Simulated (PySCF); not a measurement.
C$_{2}$H$_{2}$ (SMILES [C]=C), singlet, at a GFN2-xTB geometry; R2SCAN/pcseg-1 (PySCF).

Input for PySCF:
```python
from pyscf import gto, scf, dft

mol = gto.Mole()
mol.atom = '''
    C    -0.42358987    0.04211197    0.18653528
    C     0.74588654   -0.07415368   -0.32846431
    H    -0.65829888    0.73527653    0.98225098
    H    -1.27548111   -0.54302623   -0.13067682
'''
mol.basis = 'pcseg-1'
mol.verbose = 4
mol.build()

mf = dft.RKS(mol)
mf.xc = 'r2scan'
mf.conv_tol_grad = 1e-7
mf.kernel()
```

Question: Write the output that PySCF gives for this input, abridged.

Answer: 
```
PySCF version 2.14.0

[INPUT] verbose = 4
[INPUT] num. atoms = 4
[INPUT] num. electrons = 14
[INPUT] charge = 0
[INPUT] spin (= nelec alpha-beta = 2S) = 0
[INPUT] symmetry False subgroup None
[INPUT] Mole.unit = angstrom
[INPUT] Symbol           X                Y                Z      unit          X                Y                Z       unit  Magmom
[INPUT]  1 C     -0.423589870000   0.042111970000   0.186535280000 AA   -0.800468843440   0.079580089866   0.352500591769 Bohr   0.0
[INPUT]  2 C      0.745886540000  -0.074153680000  -0.328464310000 AA    1.409521280599  -0.140130146329  -0.620707587594 Bohr   0.0
[INPUT]  3 H     -0.658298880000   0.735276530000   0.982250980000 AA   -1.244004591308   1.389471267521   1.856185337786 Bohr   0.0
[INPUT]  4 H     -1.275481110000  -0.543026230000  -0.130676820000 AA   -2.410309974956  -1.026170853155  -0.246943400629 Bohr   0.0

nuclear repulsion = 24.0605294324508
number of shells = 10
number of NR pGTOs = 64
number of NR cGTOs = 38
basis = pcseg-1
ecp = {}

******** <class 'pyscf.dft.rks.RKS'> ********
method = RKS
initial guess = minao
damping factor = 0
level_shift factor = 0
DIIS = <class 'pyscf.scf.diis.CDIIS'>
diis_start_cycle = 1
diis_space = 8
diis_damp = 0
SCF conv_tol = 1e-09
SCF conv_tol_grad = 1e-07
SCF max_cycles = 50
direct_scf = True
direct_scf_tol = 1e-13
XC library pyscf.dft.libxc version 7.1.2
    S. Lehtola, C. Steigemann, M. J. T. Oliveira, and M. A. L. Marques,  SoftwareX 7, 1–5 (2018)
XC functionals = r2scan
    J. W. Furness, A. D. Kaplan, J. Ning, J. P. Perdew, and J. Sun,  J. Phys. Chem. Lett. 11, 8208–8215 (2020)
    J. W. Furness, A. D. Kaplan, J. Ning, J. P. Perdew, and J. Sun,  J. Phys. Chem. Lett. 11, 9248–9248 (2020)
    J. W. Furness, A. D. Kaplan, J. Ning, J. P. Perdew, and J. Sun,  J. Phys. Chem. Lett. 11, 8208–8215 (2020)
    J. W. Furness, A. D. Kaplan, J. Ning, J. P. Perdew, and J. Sun,  J. Phys. Chem. Lett. 11, 9248–9248 (2020)
radial grids:
    Treutler-Ahlrichs [JCP 102, 346 (1995); DOI:10.1063/1.469408] (M4) radial grids

becke partition: Becke, JCP 88, 2547 (1988); DOI:10.1063/1.454033
pruning grids: <function nwchem_prune>
grids dens level: 3
symmetrized grids: False
atomic radii adjust function: <function treutler_atomic_radii_adjust>
small_rho_cutoff = 0
Initial guess from minao.
tot grids = 47856
init E= -77.2376125775542
  HOMO = -0.31102710234758  LUMO = -0.160899467344493  gap/eV = 4.08518
cycle= 1 E= -77.1686494774622  delta_E= 0.069  |g|= 0.274  |ddm|= 1.97
  HOMO = -0.239778157366253  LUMO = -0.116257741126628  gap/eV = 3.36116
cycle= 2 E= -77.1523324140641  delta_E= 0.0163  |g|= 0.36  |ddm|= 0.469
  HOMO = -0.250324215254304  LUMO = -0.123098134809847  gap/eV = 3.46200
cycle= 3 E= -77.1837462640028  delta_E= -0.0314  |g|= 0.106  |ddm|= 0.351
  HOMO = -0.26717499148592  LUMO = -0.135049784653189  gap/eV = 3.59531
cycle= 4 E= -77.1874169507005  delta_E= -0.00367  |g|= 0.00909  |ddm|= 0.111
  HOMO = -0.266095559197712  LUMO = -0.133142944570305  gap/eV = 3.61782
cycle= 5 E= -77.1874415534117  delta_E= -2.46e-05  |g|= 0.000685  |ddm|= 0.0103
  HOMO = -0.26603497075861  LUMO = -0.133170894801242  gap/eV = 3.61542
cycle= 6 E= -77.1874417199614  delta_E= -1.67e-07  |g|= 5.75e-05  |ddm|= 0.00101
  HOMO = -0.26604585282076  LUMO = -0.133174700209161  gap/eV = 3.61561
cycle= 7 E= -77.1874417212689  delta_E= -1.31e-09  |g|= 5.44e-06  |ddm|= 8.82e-05
  HOMO = -0.266045303796883  LUMO = -0.133174426795926  gap/eV = 3.61560
cycle= 8 E= -77.187441721279  delta_E= -1e-11  |g|= 3.8e-07  |ddm|= 6.22e-06
  HOMO = -0.266045345526831  LUMO = -0.133174454111194  gap/eV = 3.61560
cycle= 9 E= -77.1874417212794  delta_E= -3.98e-13  |g|= 1.8e-07  |ddm|= 8.08e-07
  HOMO = -0.26604533100606  LUMO = -0.133174440762527  gap/eV = 3.61560
cycle= 10 E= -77.1874417212794  delta_E= -8.53e-14  |g|= 4.8e-08  |ddm|= 3.39e-07
  HOMO = -0.266045324595347  LUMO = -0.133174434900364  gap/eV = 3.61560
Extra cycle  E= -77.1874417212795  delta_E= -8.53e-14  |g|= 5.23e-08  |ddm|= 1.45e-07
converged SCF energy = -77.1874417212795
```
